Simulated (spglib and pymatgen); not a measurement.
Sc(AlC)₃: one structure

Space group P6₃mc (No. 186); a = b = 3.364 Å, c = 16.786 Å, α = β = 90.00°, γ = 120.00°

```tsv
atom	site	symmetry	x	y	z
Sc	2a	3m.	0.0000	0.0000	0.0011
Al	2b	3m.	0.3333	0.6667	0.3718
Al	2b	3m.	0.3333	0.6667	0.1300
Al	2b	3m.	0.6667	0.3333	0.2567
C	2b	3m.	0.3333	0.6667	0.2501
C	2b	3m.	0.6667	0.3333	0.4104
C	2b	3m.	0.6667	0.3333	0.0839
```

Q: Compute the powder pattern for Cu Kα radiation (λ = 1.54184 Å).

A: Simulated powder pattern, Cu Kα, λ = 1.54184 Å (kinematic, ideal powder, no thermal factors, no anomalous dispersion; the 30 strongest lines at most, above 1 %, up to 2θ = 90°):

| 2θ (°) | d (Å) | I/Imax (%) | hkl |
|---|---|---|---|
| 10.54 | 8.393 | 14 | (0002) |
| 21.17 | 4.196 | 4.1 | (0004) |
| 30.69 | 2.914 | 2.5 | (1 0 -1 0) |
| 31.16 | 2.871 | 3.3 | (1 0 -1 1) |
| 32.53 | 2.752 | 100 | (1 0 -1 2) |
| 34.71 | 2.584 | 16 | (1 0 -1 3) |
| 37.58 | 2.393 | 64 | (1 0 -1 4) |
| 41.02 | 2.200 | 49 | (1 0 -1 5) |
| 43.11 | 2.098 | 33 | (0008) |
| 44.92 | 2.018 | 49 | (1 0 -1 6) |
| 54.55 | 1.682 | 68 | (1 1 -2 0) |
| 58.78 | 1.571 | 7.8 | (1 0 -1 9) |
| 59.17 | 1.561 | 1.0 | (1 1 -2 4) |
| 64.02 | 1.454 | 14 | (1 0 -1 10) |
| 64.97 | 1.435 | 11 | (2 0 -2 2) |
| 66.30 | 1.410 | 3.7 | (2 0 -2 3) |
| 68.14 | 1.376 | 9.4 | (2 0 -2 4) |
| 69.54 | 1.352 | 5.1 | (1 0 -1 11) |
| 70.46 | 1.336 | 9.6 | (2 0 -2 5) |
| 71.95 | 1.312 | 39 | (1 1 -2 8) |
| 73.26 | 1.292 | 9.4 | (2 0 -2 6) |
| 75.38 | 1.261 | 4.3 | (1 0 -1 12) |
| 81.55 | 1.180 | 7.9 | (1 0 -1 13) |
| 84.37 | 1.148 | 2.5 | (2 0 -2 9) |
| 88.10 | 1.109 | 3.2 | (1 0 -1 14) |
| 88.97 | 1.100 | 5.2 | (2 0 -2 10) |
| 89.83 | 1.092 | 9.1 | (2 1 -3 2) |

Structure: Materials Project mp-568400, relaxed with DFT. Worked out with spglib and pymatgen to 0.01 Å.
